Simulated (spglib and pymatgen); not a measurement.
**Cs(MoO3)3: a form to analyse**

```xyz
26
Lattice="8.4237 -3.9141 0.0000 8.4237 3.9141 0.0000 -0.4502 0.0000 6.5397" Properties=species:S:1:pos:R:3 pbc="T T T"
Cs    11.4556     0.0000     5.3920
Cs     4.9415     0.0000     1.1477
Mo     9.1564    -1.8740     1.7631
Mo     7.2407     1.8740     4.7766
Mo     7.2407    -1.8740     4.7766
Mo     9.1564     1.8740     1.7631
Mo    14.8797     0.0000     2.3471
Mo     1.5174     0.0000     4.1926
O      9.3795    -2.0572     3.8578
O      7.0176     2.0572     2.6819
O      7.0176    -2.0572     2.6819
O      9.3795     2.0572     3.8578
O     10.8370    -1.8396     1.4080
O      5.5601     1.8396     5.1317
O      5.5601    -1.8396     5.1317
O     10.8370     1.8396     1.4080
O      8.4237     1.8967     0.0000
O      8.4237    -1.8967     0.0000
O      3.1009     0.0000     3.4856
O     13.2963     0.0000     3.0540
O      1.8263     0.0000     5.8968
O     14.5708     0.0000     0.6428
O      8.8400     0.0000     1.9299
O      7.5571     0.0000     4.6098
O      0.4367     0.0000     2.0266
O     15.9605     0.0000     4.5130
```

Find the space group, the conventional cell and the occupied Wyckoff positions.

Monoclinic, point group 2/m, Pearson symbol mS52; the primitive cell holds 26 atoms. Sites, in one of the equivalent choices of origin:

Space group C2/m (No. 12); a = 16.8473 Å, b = 7.8281 Å, c = 6.5552 Å, α = 90.00°, β = 93.94°, γ = 90.00°

| atom | site | symmetry | x | y | z |
|---|---|---|---|---|---|
| Cs | 4i | m | 0.2980 | 0.0000 | 0.1755 |
| Mo | 8j | 1 | 0.0507 | 0.2606 | 0.2696 |
| Mo | 4i | m | 0.1072 | 0.0000 | 0.6411 |
| O | 8j | 1 | 0.0725 | 0.2372 | 0.5899 |
| O | 8j | 1 | 0.1490 | 0.2650 | 0.2153 |
| O | 4g | 2 | 0.0000 | 0.2577 | 0.0000 |
| O | 4i | m | 0.1983 | 0.0000 | 0.5330 |
| O | 4i | m | 0.3675 | 0.5000 | 0.0983 |
| O | 4i | m | 0.0326 | 0.5000 | 0.2951 |
| O | 4i | m | 0.0342 | 0.0000 | 0.3099 |

Coordinates from mp-17022 of the Materials Project (computed, not measured). (spglib and pymatgen; tolerance 0.01 Å.)
